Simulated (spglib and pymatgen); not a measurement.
Space group I4/mmm (No. 139); a = 4.444 Å, b = 4.444 Å, c = 11.210 Å, α = 90.00°, β = 90.00°, γ = 90.00°

| atom | site | symmetry | x | y | z |
|---|---|---|---|---|---|
| Sr | 2a | 4/mmm | 0.0000 | 0.0000 | 0.0000 |
| Al | 4d | -4m2 | 0.0000 | 0.5000 | 0.2500 |
| Al | 4e | 4mm | 0.0000 | 0.0000 | 0.3830 |

Task: Compute the powder pattern for Cu Kα radiation (λ = 1.54184 Å).

Result: Simulated powder pattern, Cu Kα, λ = 1.54184 Å (kinematic, ideal powder, no thermal factors, no anomalous dispersion; the 30 strongest lines at most, above 1 %, up to 2θ = 90°):

| 2θ (°) | I/Imax (%) | hkl |
|---|---|---|
| 15.81 | 8.7 | (002) |
| 21.51 | 28 | (101) |
| 28.40 | 26 | (110) |
| 31.27 | 75 | (103) |
| 31.93 | 9.7 | (004) |
| 32.67 | 100 | (112) |
| 40.60 | 48 | (200) |
| 43.83 | 3.2 | (202) |
| 45.30 | 33 | (105) |
| 46.40 | 8.0 | (211) |
| 52.12 | 34 | (213) |
| 52.56 | 9.3 | (204) |
| 57.38 | 14 | (116) |
| 58.76 | 16 | (220) |
| 61.55 | 3.1 | (107) |
| 62.44 | 25 | (215) |
| 63.33 | 1.5 | (301) |
| 66.53 | 4.4 | (310) |
| 66.76 | 5.1 | (008) |
| 68.08 | 7.6 | (303) |
| 68.46 | 4.1 | (224) |
| 68.88 | 22 | (312) |
| 74.08 | 2.9 | (118) |
| 76.37 | 3.3 | (217) |
| 77.18 | 6.6 | (305) |
| 77.98 | 1.7 | (321) |
| 81.15 | 12 | (208) |
| 82.38 | 9.0 | (323) |
| 86.69 | 8.9 | (316) |
| 87.87 | 5.1 | (400) |

The structure is the DFT-relaxed one (GGA, GGA+U or r2SCAN) of Materials Project entry mp-2775. Analysis: spglib and pymatgen, 0.01 Å.
